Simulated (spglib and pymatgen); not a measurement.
A powder of Hf₂Cu is tetragonal.

Simulated powder pattern, Cu Kα, λ = 1.54184 Å (kinematic, ideal powder, no thermal factors, no anomalous dispersion; the 18 strongest lines at most, above 1 %, up to 2θ = 90°):

| 2θ (°) | I/Imax (%) |
|---|---|
| 15.94 | 4.6 |
| 29.45 | 17 |
| 32.20 | 7.1 |
| 37.45 | 100 |
| 40.46 | 42 |
| 43.75 | 1.7 |
| 49.16 | 11 |
| 52.63 | 7.7 |
| 58.55 | 14 |
| 65.50 | 18 |
| 65.84 | 6.2 |
| 66.89 | 4.0 |
| 68.42 | 3.7 |
| 71.60 | 30 |
| 79.89 | 10 |
| 84.16 | 7.5 |
| 87.51 | 4.8 |
| 87.79 | 1.0 |

Q: Index the lines and give the lattice centring and cell parameters.

A: Centring I, a = 3.1528 Å, b = 3.1528 Å, c = 11.1190 Å, α = 90.00°, β = 90.00°, γ = 90.00°. Lines: 15.94° (002), 29.45° (101), 32.20° (004), 37.45° (103), 40.46° (110), 43.75° (112), 49.16° (006), 52.63° (114), 58.55° (200), 65.50° (116), 65.84° (107), 66.89° (211), 68.42° (204), 71.60° (213), 79.89° (206), 84.16° (109), 87.51° (220), 87.79° (0 0 10). The structure behind the pattern has space group I4/mmm (No. 139); the lines alone need not fix it.

Coordinates from mp-30581 of the Materials Project (computed, not measured). Analysis: spglib and pymatgen, 0.01 Å.
